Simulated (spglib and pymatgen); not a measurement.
## MgPd2: a form to analyse

An unreduced description of a crystal follows.

```
CELL_PARAMETERS angstrom
      5.48633     0.00000     8.09778
      5.48633     4.13586     8.09778
     -5.48633     4.13586     0.00000
ATOMIC_POSITIONS crystal
  Mg 0.05287 0.59546 0.37444
  Mg 0.27361 0.56996 0.89994
  Mg 0.94335 0.40022 0.56968
  Mg 0.38313 0.76520 0.70470
  Pd 0.40425 0.91494 0.05496
  Pd 0.81533 0.16701 0.80289
  Pd 0.51115 0.99841 0.47149
  Pd 0.36977 0.63979 0.33011
  Pd 0.71519 0.10400 0.36590
  Pd 0.92223 0.25048 0.21942
  Pd 0.95671 0.52563 0.94427
  Pd 0.61129 0.06142 0.90848
```

**Question.** Determine the space group and list the independent atoms.

**Answer.** Orthorhombic, point group mmm, Pearson symbol oP12; the primitive cell holds 12 atoms. Sites, in one of the equivalent choices of origin:

Space group Pnma (No. 62); a = 5.486 Å, b = 4.136 Å, c = 8.098 Å, α = 90.00°, β = 90.00°, γ = 90.00°

```
atom  site  symmetry       x       y       z
----  ----  --------  ------  ------  ------
Mg      4c       .m.  0.1651  0.7500  0.4024
Pd      4c       .m.  0.1555  0.7500  0.0732
Pd      4c       .m.  0.4293  0.2500  0.2364
```

Structure: Materials Project mp-12741, relaxed with DFT. (spglib and pymatgen; tolerance 0.01 Å.)
